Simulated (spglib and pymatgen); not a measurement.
## TbNiAs in P-6m2

Space group P-6m2 (No. 187); a = b = 4.015 Å, c = 3.932 Å, α = β = 90.00°, γ = 120.00°

| atom | site | symmetry | x | y | z |
|---|---|---|---|---|---|
| Tb | 1b | -6m2 | 0.0000 | 0.0000 | 0.5000 |
| Ni | 1c | -6m2 | 0.3333 | 0.6667 | 0.0000 |
| As | 1e | -6m2 | 0.6667 | 0.3333 | 0.0000 |

In a 2×2×2 supercell of the conventional cell, repeated periodically, the Ni atom at (0.3333, 0.6667, 0.0000) of the first cell is removed; no atom relaxes.

Q: Give the symmetry of the changed crystal and its independent sites.

A: Hexagonal, point group -6m2 (order 12, from 12), Pearson symbol hP23. Sites in one of the equivalent settings:

Space group P-6m2 (No. 187); a = b = 8.0302 Å, c = 7.8630 Å, α = β = 90.00°, γ = 120.00°

```tsv
atom	site	symmetry	x	y	z
Tb	6n	.m.	0.3333	0.1667	0.2500
Tb	2h	3m.	0.3333	0.6667	0.2500
Ni	1b	-6m2	0.0000	0.0000	0.5000
Ni	3j	mm2	0.0000	0.5000	0.0000
Ni	3k	mm2	0.5000	0.5000	0.5000
As	3j	mm2	0.1667	0.3333	0.0000
As	3k	mm2	0.1667	0.3333	0.5000
As	1e	-6m2	0.6667	0.3333	0.0000
As	1f	-6m2	0.6667	0.3333	0.5000
```

Coordinates from mp-1206716 of the Materials Project (computed, not measured). By spglib and pymatgen, symprec 0.01 Å.
